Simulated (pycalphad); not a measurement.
Source of the numbers: pycalphad with the COST 507 light-alloy database (1999); pressure 1 atm. The database dates from 1999; later assessments differ in places, in temperatures and in the compounds included. Not assessed as a whole: an extrapolation from subsystems, which can miss ternary compounds. Phase fractions are per mole of atoms.

Task: Give the equilibrium state of Al-2.077Cu-1.026Li-7.067Mg (wt.%) at 760 K.

Result: FCC_A1, fraction 0.978, with 1.8 Cu, 1.0 Li, 6.8 Mg wt.%; LIQUID, fraction 0.022, with 14.0 Cu, 1.2 Li, 18.9 Mg wt.%.

Task: Give the equilibrium state of Al-2.077Cu-1.026Li-7.067Mg (wt.%) at 520 K.

Result: FCC_A1, fraction 0.852, with 0.01 Cu, 0.80 Li, 3.2 Mg wt.%; TAU, fraction 0.120, with 15.8 Cu, no Li, 33.6 Mg wt.%; ALLI, fraction 0.028, with no Cu, 18.6 Li, 0.04 Mg wt.%.

Database names, with the compositions (at.%) that they take in these runs: TAU: Al 52-56 Mg 39 Cu 5-9; ALLI: Al 52 Li 47. FCC_A1 is fcc. An entry "none" or "no" means that the model of the phase leaves that element out.
